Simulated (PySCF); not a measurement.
Gas-phase reaction: AlH + C3H8 + HNC = Al(CH3)2NH2 + C2H2 (acetylene)

Energies from PySCF, thermal terms from the rigid-rotor harmonic-oscillator model, ideal gas at 1 bar. † marks an energy on the PBE0/def2-TZVP geometry and frequencies; other levels use their own. CCSD(T) freezes the core. 6-31G* has spherical d functions here. All species are closed-shell singlets. B3LYP is the form with VWN-RPA correlation. Al(CH3)2NH2: computed as isolated molecules; such fragments, hydroxides, amides, oligomers or adducts are transient or little studied in the gas. CCSD(T) isn't extrapolated to the basis-set limit.

```tsv
level	ΔH°(298 K), kJ
B3LYP/6-31G*	-175
CCSD(T)/def2-SVP†	-171
HF/6-31G*	-130
HF/def2-TZVP†	-173
PBE/def2-SVP	(withheld)
PBE0/def2-QZVP†	(withheld)
PBE0/def2-SVP†	-209
PBE0/def2-TZVP	(withheld)
ωB97M-V/def2-TZVP†	(withheld)
```

Question: What belongs in the gaps?

Answer: 
- PBE/def2-SVP, ΔH°(298 K), kJ: -210
- PBE0/def2-QZVP†, ΔH°(298 K), kJ: -239
- PBE0/def2-TZVP, ΔH°(298 K), kJ: -230
- ωB97M-V/def2-TZVP†, ΔH°(298 K), kJ: -224
